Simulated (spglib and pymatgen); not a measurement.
# CaYb2O4 in Pnma

Space group Pnma (No. 62); a = 9.1665 Å, b = 3.4350 Å, c = 11.8838 Å, α = 90.00°, β = 90.00°, γ = 90.00°

```csv
atom,site,symmetry,x,y,z
Ca,4c,.m.,0.2589,0.2500,0.3402
Yb,4c,.m.,0.0996,0.2500,0.1032
Yb,4c,.m.,0.0679,0.2500,0.6111
O,4c,.m.,0.0817,0.2500,0.9106
O,4c,.m.,0.0026,0.2500,0.2811
O,4c,.m.,0.1573,0.7500,0.4881
O,4c,.m.,0.2161,0.7500,0.1979
```

Question: Do the factor-group analysis of the Γ-point phonons.

Answer: Point group mmm, 28 atoms in the primitive cell, 84 modes. Γ = 14Ag + 7B1g + 14B2g + 7B3g + 7Au + 14B1u + 7B2u + 14B3u. Acoustic: B1u + B2u + B3u. IR active: 13B1u + 6B2u + 13B3u. Raman active: 14Ag + 7B1g + 14B2g + 7B3g. Silent: 7Au. (Labels as in phonopy's character tables, standard setting.)

Structure: Materials Project mp-22161, relaxed with DFT. Analysis: spglib and pymatgen, 0.01 Å.
